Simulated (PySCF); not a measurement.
Gas-phase reaction: 2 InHCl2 + 2 F → 2 InF + 2 HCl + Cl2

Method: PySCF energies (xtb for GFN2) plus ideal-gas RRHO corrections (1 bar). † marks an energy on the PBE0/def2-TZVP geometry and frequencies; other levels use their own. CCSD(T) freezes the core. Open shells (unrestricted): F (multiplicity 2, electronic degeneracy 6); the rest are closed-shell singlets. GFN2 has no spin-polarisation term. Spin-orbit splitting is ignored; it lowers the true energy and changes the entropy of F. B3LYP is the form with VWN-RPA correlation. In: scalar-relativistic def2 core potential, no spin-orbit coupling. InHCl2: computed as isolated molecules; such fragments, hydroxides, amides, oligomers or adducts are transient or little studied in the gas. CCSD(T) isn't extrapolated to the basis-set limit; its ΔH°(298 K) is -272.5 kJ in def2-SVP and -339.1 kJ in def2-TZVPP. The harmonic model lacks anharmonicity and excited electronic states, which grow with temperature; levels with a mode under 35 cm⁻¹ are left out. Soft modes under 120 cm⁻¹ make the harmonic entropy rough for InHCl2.

ΔH° and ΔS° at 298 K: B3LYP/def2-TZVP† -410 kJ, 121 J/K; CCSD(T)/def2-TZVPP† -339 kJ, 121 J/K; GFN2-xTB -585 kJ, 118 J/K; M06-2X/def2-TZVP† -332 kJ, 121 J/K.

Question: With the heat capacities included, give log10 K (1 bar) at 500, 1000, 1200, 1400, 1600 K from B3LYP/def2-TZVP†, CCSD(T)/def2-TZVPP†, GFN2-xTB, M06-2X/def2-TZVP†.

Answer: 
```tsv
T (K)	B3LYP/def2-TZVP†	CCSD(T)/def2-TZVPP†	GFN2-xTB	M06-2X/def2-TZVP†
500	49.1	41.6	67.2	40.9
1000	27.3	23.5	36.2	23.1
1200	23.5	20.4	31.0	20.1
1400	20.8	18.2	27.2	17.9
1600	18.8	16.5	24.3	16.2
```
